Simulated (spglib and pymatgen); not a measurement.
Nd(PRh)₂ structure problem

```cif
data_Nd2P4Rh4
_chemical_formula_sum 'Nd2 P4 Rh4'
_space_group_name_H-M_alt 'P4/nmm :1'
_space_group_IT_number 129
_space_group_name_Hall 'P 4ab 2ab -1ab'
_cell_length_a 4.15594
_cell_length_b 4.15594
_cell_length_c 9.55058
_cell_angle_alpha 90.000
_cell_angle_beta 90.000
_cell_angle_gamma 90.000
loop_
_space_group_symop_operation_xyz
  'x, y, z'
  '-y+1/2, x+1/2, z'
  '-x, -y, z'
  'y+1/2, -x+1/2, z'
  'x+1/2, -y+1/2, -z'
  '-y, -x, -z'
  '-x+1/2, y+1/2, -z'
  'y, x, -z'
  '-x+1/2, -y+1/2, -z'
  'y, -x, -z'
  'x+1/2, y+1/2, -z'
  '-y, x, -z'
  '-x, y, z'
  'y+1/2, x+1/2, z'
  'x, -y, z'
  '-y+1/2, -x+1/2, z'
loop_
_atom_site_label
_atom_site_type_symbol
_atom_site_symmetry_multiplicity
_atom_site_Wyckoff_symbol
_atom_site_fract_x
_atom_site_fract_y
_atom_site_fract_z
_atom_site_occupancy
Nd1 Nd 2 c 0.00000 0.50000 0.25760 1
P1 P 2 b 0.50000 0.50000 0.50000 1
P2 P 2 c 0.50000 0.00000 0.13837 1
Rh1 Rh 2 a 0.00000 0.00000 0.00000 1
Rh2 Rh 2 c 0.50000 0.00000 0.38882 1
```

Q: Compute the powder pattern for neutron radiation (λ = 1.5401 Å).

A: Simulated powder pattern, neutron, λ = 1.5401 Å (kinematic, ideal powder, no thermal factors, coherent scattering alone; the 30 strongest lines at most, above 1 %, up to 2θ = 90°):

```tsv
2θ (°)	d (Å)	I/Imax (%)	hkl
18.56	4.775	3.2	(002)
30.38	2.939	12	(110)
31.82	2.809	1.9	(111)
35.48	2.527	70	(103)
35.84	2.503	100	(112)
37.63	2.388	4.5	(004)
43.50	2.078	91	(200)
43.67	2.070	5.4	(104)
47.67	1.905	2.2	(202)
49.11	1.853	32	(114)
52.68	1.736	30	(105)
57.34	1.605	61	(213)
58.85	1.567	8.4	(204)
63.21	1.469	50	(220)
63.34	1.467	6.0	(214)
66.76	1.400	37	(116)
68.72	1.364	1.3	(007)
70.63	1.332	39	(215)
71.74	1.314	5.6	(310)
74.63	1.270	21	(303)
74.85	1.267	61	(312)
75.96	1.251	5.9	(224)
76.96	1.237	2.9	(117)
79.98	1.198	2.2	(304)
80.34	1.194	15	(008)
83.95	1.151	30	(314)
84.31	1.147	1.3	(108)
84.94	1.141	4.1	(207)
86.73	1.121	16	(305)
88.25	1.106	1.6	(118)
```

Structure: Materials Project mp-1079311, relaxed with DFT. (spglib and pymatgen; tolerance 0.01 Å.)
